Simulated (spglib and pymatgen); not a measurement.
Space group P2/m (No. 10); a = 5.897 Å, b = 3.420 Å, c = 6.028 Å, α = 90.00°, β = 90.26°, γ = 90.00°

```
atom  site  symmetry       x       y       z
----  ----  --------  ------  ------  ------
Li      1d       2/m  0.5000  0.0000  0.0000
Cr      1f       2/m  0.0000  0.5000  0.5000
Cr      1g       2/m  0.5000  0.0000  0.5000
S       2m         m  0.1676  0.0000  0.7220
S       2n         m  0.3329  0.5000  0.2754
```

### Question
Compute the powder pattern for neutron radiation (λ = 1.5401 Å).

### Answer
Simulated powder pattern, neutron, λ = 1.5401 Å (kinematic, ideal powder, no thermal factors, coherent scattering alone; the 30 strongest lines at most, above 1 %, up to 2θ = 90°):

| 2θ (°) | d (Å) | I/Imax (%) | hkl |
|---|---|---|---|
| 14.68 | 6.028 | 63 | (001) |
| 29.60 | 3.014 | 3.8 | (002) |
| 33.74 | 2.653 | 100 | (111)+(-2 0 1) |
| 42.73 | 2.114 | 7.5 | (-1 1 2) |
| 42.75 | 2.113 | 13 | (-2 0 2) |
| 42.83 | 2.109 | 26 | (112) |
| 42.96 | 2.103 | 3.9 | (202) |
| 53.53 | 1.710 | 13 | (020) |
| 53.72 | 1.704 | 26 | (310) |
| 55.13 | 1.664 | 38 | (-1 1 3)+(-2 0 3) |
| 55.39 | 1.657 | 18 | (203) |
| 55.83 | 1.645 | 11 | (021) |
| 55.95 | 1.642 | 11 | (-3 1 1) |
| 56.07 | 1.638 | 10 | (311) |
| 61.45 | 1.507 | 7.6 | (004) |
| 64.79 | 1.437 | 22 | (-2 2 1) |
| 65.13 | 1.431 | 11 | (401) |
| 70.81 | 1.329 | 12 | (-2 2 2) |
| 70.96 | 1.327 | 3.5 | (222) |
| 71.25 | 1.322 | 5.8 | (402) |
| 79.39 | 1.206 | 8.3 | (005) |
| 80.54 | 1.191 | 11 | (-4 0 3) |
| 80.65 | 1.190 | 22 | (223) |
| 85.80 | 1.131 | 9.9 | (-3 1 4) |
| 85.86 | 1.131 | 10 | (024) |
| 86.22 | 1.127 | 10 | (314) |
| 87.30 | 1.116 | 6.5 | (115) |
| 88.84 | 1.100 | 15 | (131) |
| 89.14 | 1.097 | 15 | (-5 1 1) |
| 89.15 | 1.097 | 16 | (421) |

Coordinates from mp-1238817 of the Materials Project (computed, not measured). Analysis: spglib and pymatgen, 0.01 Å.
